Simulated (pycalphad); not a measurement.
Source of the numbers: pycalphad with the COST 507 light-alloy database (1999); pressure 1 atm. The database dates from 1999; later assessments differ in places, in temperatures and in the compounds included. Phase fractions are per mole of atoms. Kinetics are ignored, which matters at the lower temperatures.

### Question
Give the equilibrium state of Zr-0.6122Al (wt.%) at 620 K.

### Answer
```
T = 620.00 K, P = 101325 Pa, N = 1 mol of atoms
G = -29736 J/mol, H = 7033 J/mol, S = 59.30 J/(mol K)  (SER reference)
chemical potentials (J/mol): Zr -27965, Al -114772
phase             fraction      x(Zr)      x(Al)
HCP_A3              0.9904     0.9818     0.0182
ALZR3               0.0096     0.7500     0.2500
```

### Question
Give the equilibrium state of Zr-0.6122Al (wt.%) at 2060 K.

### Answer
bcc, fraction 0.886, with 0.48 Al wt.%; liquid, fraction 0.114, with 1.7 Al wt.%.

Database names, with the compositions (at.%) that they take in these runs: ALZR3: Zr 75 Al 25. HCP_A3 is hcp.
